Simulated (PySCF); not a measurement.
Gas-phase reaction: 2 NF₃ = N₂ + 3 F₂

Energies from PySCF (xtb for GFN2), thermal terms from the rigid-rotor harmonic-oscillator model, ideal gas at 1 bar. 'Table' is the NASA 1993 thermochemical table (part measured, part estimated). After a fit of one offset per element over all species, the range-separated, M06-2X, PBE0/def2-QZVP and CCSD(T)/def2-TZVPP enthalpies, where run, lie to one side of the table for NF₃ (-20 kJ/mol): a fault of the table's entry, another state or a shared error of the levels is possible; this was not checked at source. † marks an energy on the PBE0/def2-TZVP geometry and frequencies; other levels use their own. CCSD(T) freezes the core. All species are closed-shell singlets. B3LYP is the form with VWN-RPA correlation. CCSD(T) isn't extrapolated to the basis-set limit.

Levels: a) HF/def2-TZVP†; b) PBE0/def2-TZVP; c) CCSD(T)/def2-SVP†; d) GFN2-xTB; e) B3LYP/def2-TZVP†.

Order the levels by the distance of their ΔH°(298 K) from the table for this reaction, closest first.

a (-3 kJ), e (+34 kJ), c (-47 kJ), b (+91 kJ), d (+208 kJ)

The table gives 263 kJ. The order holds for this reaction alone, and for the 1993 entries, some of which have been revised since.
